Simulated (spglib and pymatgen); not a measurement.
# Sr2ScFeAsO3 in P4/nmm

Space group P4/nmm, origin choice 1 (No. 129); a = b = 4.127 Å, c = 16.335 Å, α = β = γ = 90.00°

```csv
atom,site,symmetry,x,y,z
Sr,2c,4mm,0.0000,0.5000,0.1981
Sr,2c,4mm,0.0000,0.5000,0.4166
Sc,2c,4mm,0.5000,0.0000,0.3124
Fe,2a,-4m2,0.0000,0.0000,0.0000
As,2c,4mm,0.5000,0.0000,0.0986
O,4f,2mm.,0.0000,0.0000,0.2932
O,2c,4mm,0.5000,0.0000,0.4350
```

In the conventional cell, repeated periodically, the Sc atom at (0.5000, 0.0000, 0.3124) of the first cell is removed; no atom relaxes.

**Question.** Which space group has the crystal after this change?

**Answer.** Tetragonal, point group 4mm (order 8, from 16), Pearson symbol tP15. (No energy is implied.) Sites in one of the equivalent settings:

Space group P4mm (No. 99); a = 4.1272 Å, b = 4.1272 Å, c = 16.3353 Å, α = 90.00°, β = 90.00°, γ = 90.00°

| atom | site | symmetry | x | y | z |
|---|---|---|---|---|---|
| Sr | 1b | 4mm | 0.5000 | 0.5000 | 0.8019 |
| Sr | 1a | 4mm | 0.0000 | 0.0000 | 0.1981 |
| Sr | 1b | 4mm | 0.5000 | 0.5000 | 0.5834 |
| Sr | 1a | 4mm | 0.0000 | 0.0000 | 0.4166 |
| Sc | 1a | 4mm | 0.0000 | 0.0000 | 0.6876 |
| Fe | 2c | 2mm. | 0.0000 | 0.5000 | 0.0000 |
| As | 1a | 4mm | 0.0000 | 0.0000 | 0.9014 |
| As | 1b | 4mm | 0.5000 | 0.5000 | 0.0986 |
| O | 2c | 2mm. | 0.0000 | 0.5000 | 0.7068 |
| O | 2c | 2mm. | 0.0000 | 0.5000 | 0.2932 |
| O | 1a | 4mm | 0.0000 | 0.0000 | 0.5650 |
| O | 1b | 4mm | 0.5000 | 0.5000 | 0.4350 |

Coordinates from mp-1105960 of the Materials Project (computed, not measured). (spglib and pymatgen; tolerance 0.01 Å.)
